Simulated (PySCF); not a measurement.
Gas-phase reaction: 2 BO + 3 HOF → BF(OH)2 + HBO2 + F2O

Computed with PySCF (xtb for GFN2) and rigid-rotor harmonic-oscillator thermochemistry at 1 bar. † marks an energy on the PBE0/def2-TZVP geometry and frequencies; other levels use their own. CCSD(T) freezes the core. 6-31G* has spherical d functions here. Open shells (unrestricted): BO (multiplicity 2); the rest are closed-shell singlets. GFN2 has no spin-polarisation term. BF(OH)2: computed as isolated molecules; such fragments, hydroxides, amides, oligomers or adducts are transient or little studied in the gas. CCSD(T) isn't extrapolated to the basis-set limit; its ΔH°(298 K) is -1309.4 kJ in def2-SVP and -1321.8 kJ in def2-TZVPP. The harmonic model lacks anharmonicity and excited electronic states, which grow with temperature; levels with a mode under 35 cm⁻¹ are left out. Internal rotation in BF(OH)2 is treated as a harmonic vibration of one conformer, which makes the entropy rough.

ΔH° and ΔS° at 298 K: CCSD(T)/def2-SVP† -1309 kJ, -321 J/K; GFN2-xTB -1170 kJ, -315 J/K; HF/6-31G* -1267 kJ, -323 J/K; M06-2X/def2-TZVP† -1362 kJ, -321 J/K; r2SCAN/def2-TZVP† -1334 kJ, -321 J/K; ωB97M-V/def2-TZVP† -1364 kJ, -321 J/K.

Problem. With the heat capacities included, give log10 K (1 bar) at 600, 1000, 1400, 1600, 2000 K from CCSD(T)/def2-SVP†, GFN2-xTB, HF/6-31G*, M06-2X/def2-TZVP†, r2SCAN/def2-TZVP†, ωB97M-V/def2-TZVP†.

Solution. 
```csv
T (K),CCSD(T)/def2-SVP†,GFN2-xTB,HF/6-31G*,M06-2X/def2-TZVP†,r2SCAN/def2-TZVP†,ωB97M-V/def2-TZVP†
600,97.3,85.4,93.4,101.8,99.4,102.0
1000,51.8,44.9,49.4,54.6,53.1,54.7
1400,32.5,27.7,30.7,34.5,33.4,34.6
1600,26.5,22.4,24.9,28.2,27.3,28.3
2000,18.1,14.9,16.8,19.5,18.8,19.6
```
